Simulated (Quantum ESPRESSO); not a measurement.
**Habitual settings against a tight run: NiTeSe (P1, 3 atoms in the cell)**

Self-consistent single point.

```
NiTeSe
1.0
    3.71942     0.00000     0.00000
   -1.85971     3.22111     0.00000
    0.00000     0.00000     5.15677
Ni Te Se
1 1 1
Direct
  0.01591   0.02227   0.00498
  0.62860   0.30146   0.74450
  0.35549   0.67627   0.25051
```

Method of the run: PBEsol, PSlibrary PAW (PBE) pseudopotentials (plane waves; Quantum ESPRESSO).

Base settings: ecutwfc = 50 Ry; ecutrho = 300 Ry; occupations = smearing; smearing = gaussian; degauss = 0.019992 Ry; input_dft = pbesol; K_POINTS = automatic 8 8 5 0 0 0; conv_thr = 1e-10 Ry; mixing_beta = 0.7.

Tight run (finer mesh or higher cutoff; not a proven limit): ecutwfc: 50 Ry → 70 Ry; ecutrho: 300 Ry → 420 Ry; conv_thr: 1e-10 Ry → 7.3e-11 Ry; K_POINTS: automatic 8 8 5 0 0 0 → automatic 11 11 7 0 0 0. It gave Fermi level (on the code's own zero) 8.53 eV; pressure -3.04 GPa; largest force (vector length) 1.357 eV/Å.

Quick runs, as changes from the base:
- A: the base itself
- B: ecutwfc: 50 Ry → 25 Ry; ecutrho: 300 Ry → 150 Ry; degauss: 0.019992 Ry → 0.036749 Ry; K_POINTS: automatic 8 8 5 0 0 0 → automatic 4 4 4 0 0 0
- C: ecutwfc: 50 Ry → 30 Ry; ecutrho: 300 Ry → 180 Ry; conv_thr: 1e-10 Ry → 7.3e-05 Ry; K_POINTS: automatic 8 8 5 0 0 0 → automatic 1 1 1 0 0 0
- D: ecutwfc: 50 Ry → 25 Ry; ecutrho: 300 Ry → 150 Ry; smearing: gaussian → marzari-vanderbilt; degauss: 0.019992 Ry → 0.0147 Ry; input_dft: pbesol → default; conv_thr: 1e-10 Ry → 7.3e-06 Ry; pseudopotentials: {Ni: Ni.pbe-n-kjpaw_psl.1.0.0.UPF, Te: Te.pbe-n-kjpaw_psl.1.0.0.UPF, Se: Se.pbe-n-kjpaw_psl.1.0.0.UPF} → {Ni: Ni.pz-n-kjpaw_psl.1.0.0.UPF, Te: Te.pz-n-kjpaw_psl.1.0.0.UPF, Se: Se.pz-n-kjpaw_psl.1.0.0.UPF}; K_POINTS: automatic 8 8 5 0 0 0 → automatic 2 2 2 1 1 1 [LDA (PZ)]
- E: ecutwfc: 50 Ry → 35 Ry; ecutrho: 300 Ry → 210 Ry; degauss: 0.019992 Ry → 0.0147 Ry; conv_thr: 1e-10 Ry → 7.3e-05 Ry; K_POINTS: automatic 8 8 5 0 0 0 → automatic 8 8 8 0 0 0
- F: ecutwfc: 50 Ry → 35 Ry; ecutrho: 300 Ry → 210 Ry; K_POINTS: automatic 8 8 5 0 0 0 → automatic 4 4 4 1 1 1

Energies are extrapolated to zero smearing width, which holds to low order in the width alone (under cold and Methfessel-Paxton smearing the free energy itself is taken).

Dashes: time of B, C, D, under 30 s; pressure of C, D, E, not trusted under this conv_thr with d or f elements; energy of D, another energy zero.

† marks runs with another functional, U, potentials or spin treatment: their distance from the tight run is not a convergence error alone.

The count of work is k-points × plane waves × bands × iterations; it is no time. Core times come from one kind of shared machine and are given to one figure; runs under 30 s give none.

The starting cell comes from a database of computed structures (which also holds hypothetical and non-ambient phases and stackings), without a prior relaxation at this level. Its atoms were displaced at random from the sites of space group no. 156. Spin polarisation is off, so a magnetic state, if there is one, cannot be reached. In the base run, with a pressure of about -3 GPa the cell is away from its equilibrium volume at this level. In the base run, forces exceed 1 eV/Å.

| run | energy less tight (meV/atom) | pressure less tight (GPa) | largest miss in a force vector (eV/Å) | count of work / tight | core time / tight (rough) |
|---|---|---|---|---|---|
| A | 5.3 | -0.15 | 0.009 | 0.23 | 0.3 |
| B | 349.3 | -18.46 | 0.070 | 0.019 | – |
| C | 4454.9 | – | 1.711 | 0.00049 | – |
| D† | – | – | 0.259 | 0.0040 | – |
| E | 25.6 | – | 0.078 | 0.13 | 0.2 |
| F | 31.9 | 0.06 | 0.054 | 0.086 | 0.2 |

Among the runs at the tight run's level, the energy misses run from 5.3 to 4454.9 meV/atom.
